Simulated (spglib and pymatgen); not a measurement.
This cell was written in a non-standard basis with a shifted origin.

```
Ba8V7O22
1.0
  -18.54739    -0.35910    -9.03777
  -17.22292     5.30819    -8.14497
   36.54042    -7.34954    11.86163
Ba O V
8 22 7
Direct
  0.96744   0.64014   0.76090
  0.39864   0.64014   0.62330
  0.89214   0.64014   0.61030
  0.68068   0.64014   0.18737
  0.10554   0.64014   0.03710
  0.60538   0.64014   0.03677
  0.17418   0.64014   0.17437
  0.46728   0.64014   0.76057
  0.01274   0.64014   0.85150
  0.09996   0.12619   0.51198
  0.35044   0.64014   0.52690
  0.19381   0.64014   0.70218
  0.89046   0.12869   0.09548
  0.96041   0.18294   0.28963
  0.61241   0.18294   0.05083
  0.68236   0.15159   0.70218
  0.98681   0.64014   0.28568
  0.47286   0.15409   0.28568
  0.06961   0.64014   0.50803
  0.09996   0.15409   0.02593
  0.96041   0.09734   0.74683
  0.68236   0.12869   0.19073
  0.37901   0.64014   0.09548
  0.58601   0.64014   0.51198
  0.89046   0.15159   0.60693
  0.56008   0.64014   0.94617
  0.61241   0.09734   0.50803
  0.22238   0.64014   0.27077
  0.47286   0.12619   0.77173
  0.50321   0.64014   0.28963
  0.78641   0.64014   0.39883
  0.83134   0.64014   0.48870
  0.53048   0.64014   0.88697
  0.32104   0.64014   0.46810
  0.25178   0.64014   0.32957
  0.74148   0.64014   0.30897
  0.04234   0.64014   0.91070
```

**Question.** What is the symmetry of this crystal? Give space group, standard cell and sites.

**Answer.** Trigonal, point group -3m, Pearson symbol hR37; the primitive cell holds 37 atoms. Sites, in one of the equivalent choices of origin:

Space group R-3m, hexagonal axes (No. 166); a = b = 5.888 Å, c = 58.449 Å, α = β = 90.00°, γ = 120.00°

| atom | site | symmetry | x | y | z |
|---|---|---|---|---|---|
| Ba | 6c | 3m | 0.0000 | 0.0000 | 0.3878 |
| Ba | 6c | 3m | 0.0000 | 0.0000 | 0.1810 |
| Ba | 6c | 3m | 0.0000 | 0.0000 | 0.1057 |
| Ba | 6c | 3m | 0.0000 | 0.0000 | 0.3191 |
| V | 3a | -3m | 0.0000 | 0.0000 | 0.0000 |
| V | 6c | 3m | 0.0000 | 0.0000 | 0.2559 |
| V | 6c | 3m | 0.0000 | 0.0000 | 0.4654 |
| V | 6c | 3m | 0.0000 | 0.0000 | 0.0449 |
| O | 6c | 3m | 0.0000 | 0.0000 | 0.4360 |
| O | 6c | 3m | 0.0000 | 0.0000 | 0.2263 |
| O | 18h | .m | 0.3410 | 0.1705 | 0.0664 |
| O | 18h | .m | 0.1713 | 0.3426 | 0.1422 |
| O | 18h | .m | 0.1524 | 0.3048 | 0.0216 |

Coordinates from mp-28902 of the Materials Project (computed, not measured). Worked out with spglib and pymatgen to 0.01 Å.
